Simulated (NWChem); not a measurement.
|  | SMILES | formula | geometry optimised at |
|---|---|---|---|
| A | C/C(F)=C\F | C3H4F2 | PBE0/def2-SVP |
| B | O[SiH](O)[SiH2]F | Si2H5O2F | PBE0/def2-SVP |
| C | [OH][Ti]([F])([F])[F] | TiHOF3 | PBE0/def2-SVP |
| D | [SiH3]C=C=CCl | C3H5ClSi | PBE0/def2-SVP |

**Question.** Rank by dipole moment, lowest first, as NWChem gives it at B3LYP/6-31G*. Flexible species stand in one conformer each, which need not be the lowest.

**Answer.** A (0.57 D), D (1.62 D), C (2.49 D), B (3.28 D)
